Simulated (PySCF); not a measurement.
Gas-phase reaction: 3 SiH₂(NH₂)₂ ⇌ Si(NH₂)₄ + 2 H₂SiNH + 4 H

Method: PySCF energies (xtb for GFN2) plus ideal-gas RRHO corrections (1 bar). † marks an energy on the PBE0/def2-TZVP geometry and frequencies; other levels use their own. MP2 freezes the core. 6-31G* has spherical d functions here. Open shells (unrestricted): H (multiplicity 2); the rest are closed-shell singlets. GFN2 has no spin-polarisation term. B3LYP is the form with VWN-RPA correlation. No R ln 2 is added for the mirror-image form of SiH₂(NH₂)₂. SiH₂(NH₂)₂, Si(NH₂)₄, H₂SiNH: computed as isolated molecules; such fragments, hydroxides, amides, oligomers or adducts are transient or little studied in the gas. MP2 isn't extrapolated to the basis-set limit; its ΔH°(298 K) is 1193.4 kJ in def2-SVP and 1227.5 kJ in def2-TZVPP. The harmonic model lacks anharmonicity and excited electronic states, which grow with temperature; levels with a mode under 35 cm⁻¹ are left out. Internal rotation in SiH₂(NH₂)₂, Si(NH₂)₄ is treated as a harmonic vibration of one conformer, which makes the entropy rough.

```tsv
level	ΔE electronic, kJ	ΔH°(298 K), kJ	ΔS°(298 K), J/K	ΔG°(1200 K), kJ
B3LYP/def2-TZVP†	1368	1278	417	746
GFN2-xTB	1375	1291	439	733
HF/6-31G*	1223	1127	418	592
HF/def2-TZVP†	1231	1142	417	610
MP2/def2-TZVPP†	1317	1228	417	696
PBE/def2-SVP	1310	1223	425	682
PBE0/def2-SVP†	1361	1272	417	740
r2SCAN/def2-TZVP†	1356	1266	417	734
LDA/def2-TZVP†	1440	1350	417	818
ωB97X-V/def2-TZVP†	1390	1300	417	768
```
ΔH° is lowest at HF/6-31G* and highest at LDA/def2-TZVP†. No reference value is set beside these.
